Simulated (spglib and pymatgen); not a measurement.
Re₂Os(Se₂Cl)₂: a form to analyse

```cif
data_Cl8Os4Re8Se16
_chemical_formula_sum 'Re8 Os4 Se16 Cl8'
_space_group_name_H-M_alt 'P-1'
_space_group_IT_number 2
_space_group_name_Hall '-P 1'
_cell_length_a 9.07580
_cell_length_b 9.08727
_cell_length_c 12.17743
_cell_angle_alpha 85.206
_cell_angle_beta 88.143
_cell_angle_gamma 63.378
loop_
_atom_site_label
_atom_site_type_symbol
_atom_site_symmetry_multiplicity
_atom_site_Wyckoff_symbol
_atom_site_fract_x
_atom_site_fract_y
_atom_site_fract_z
_atom_site_occupancy
Re1 Re 2 i 0.34880 0.63230 0.39100 1
Re2 Re 2 i 0.58230 0.32670 0.40910 1
Re3 Re 2 i 0.87670 0.03890 0.13010 1
Re4 Re 2 i 0.17290 0.01080 0.07210 1
Os1 Os 2 i 0.34470 0.42850 0.55910 1
Os2 Os 2 i 0.09350 0.76910 0.03740 1
Se1 Se 2 i 0.63170 0.24540 0.02070 1
Se2 Se 2 i 0.57830 0.53030 0.25210 1
Se3 Se 2 i 0.95930 0.26550 0.15730 1
Se4 Se 2 i 0.19050 0.19390 0.90960 1
Se5 Se 2 i 0.12920 0.72500 0.53830 1
Se6 Se 2 i 0.28690 0.39130 0.36570 1
Se7 Se 2 i 0.14020 0.82370 0.23040 1
Se8 Se 2 i 0.57440 0.13890 0.57290 1
Cl1 Cl 2 i 0.39100 0.02870 0.16220 1
Cl2 Cl 2 i 0.69960 0.08110 0.29810 1
Cl3 Cl 2 i 0.20840 0.48040 0.08360 1
Cl4 Cl 2 i 0.14570 0.34630 0.63190 1
```

Problem. Which lines does a powder of this crystal give with neutron radiation (λ = 1.5401 Å)?

Solution. Simulated powder pattern, neutron, λ = 1.5401 Å (kinematic, ideal powder, no thermal factors, coherent scattering alone; the 30 strongest lines at most, above 1 %, up to 2θ = 90°):

```csv
2θ (°),d (Å),I/Imax (%),hkl
11.46,7.710,85,(110)
12.65,6.991,99,(011)
13.08,6.762,57,(-1 0 1)
13.15,6.727,84,(101)
13.59,6.508,57,(0 -1 1)
14.58,6.067,28,(002)
28.67,3.110,33,(1 -2 0)
30.76,2.904,61,(231)
30.83,2.897,100,(1 2 -3)+(3 1 -1)
30.90,2.891,72,(114)
31.47,2.839,32,(-1 2 2)
39.52,2.277,30,(3 -1 0)
40.77,2.211,27,(140)+(4 2 -1)
41.95,2.151,28,(-3 1 2)
42.25,2.136,47,(2 -1 4)
43.05,2.099,54,(034)
43.29,2.088,56,(-2 0 5)
44.62,2.028,29,(400)
44.73,2.024,35,(1 4 -2)
45.12,2.007,62,(423)+(-3 1 3)
45.54,1.990,69,(4 3 -2)+(116)
45.95,1.973,71,(0 -4 1)
48.26,1.884,29,(4 4 -1)
50.65,1.800,27,(434)+(2 3 -5)
51.43,1.775,58,(-4 1 1)
64.06,1.452,47,(462)+(6 3 -2)
64.23,1.448,52,(2 4 -6)+(6 2 -2)
64.38,1.445,45,(228)+(446)
84.11,1.150,37,(1 -5 6)+(2 -2 9)
88.70,1.102,29,(-1 3 10)
```

Coordinates from mp-1219275 of the Materials Project (computed, not measured). (spglib and pymatgen; tolerance 0.01 Å.)
